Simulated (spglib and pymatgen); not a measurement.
```yaml
crystal:
  lattice:
    - [4.77756, 0.00000, 0.00000]
    - [-2.38878, 4.13749, 0.00000]
    - [0.00000, 0.00000, 3.75681]
  atoms:
    - { symbol: Be, position: [0.16086, 0.32172, 0.25000] }
    - { symbol: Be, position: [0.83914, 0.67828, 0.75000] }
    - { symbol: Be, position: [0.83914, 0.16086, 0.75000] }
    - { symbol: Be, position: [0.16086, 0.83914, 0.25000] }
    - { symbol: Be, position: [0.67828, 0.83914, 0.25000] }
    - { symbol: Be, position: [0.32172, 0.16086, 0.75000] }
    - { symbol: Ru, position: [0.33333, 0.66667, 0.75000] }
    - { symbol: Ru, position: [0.66667, 0.33333, 0.25000] }
```

Question: Give it as an XYZ file.

Answer: 
```xyz
8
Lattice="4.7776 0.0000 0.0000 -2.3888 4.1375 0.0000 0.0000 0.0000 3.7568" Properties=species:S:1:pos:R:3 pbc="T T T"
Be     0.0000     1.3311     0.9392
Be     2.3888     2.8064     2.8176
Be     3.6248     0.6656     2.8176
Be    -1.2360     3.4719     0.9392
Be     1.2360     3.4719     0.9392
Be     1.1528     0.6656     2.8176
Ru     0.0000     2.7583     2.8176
Ru     2.3888     1.3792     0.9392
```

The structure is the DFT-relaxed one (GGA, GGA+U or r2SCAN) of Materials Project entry mp-984612. (spglib and pymatgen; tolerance 0.01 Å.)
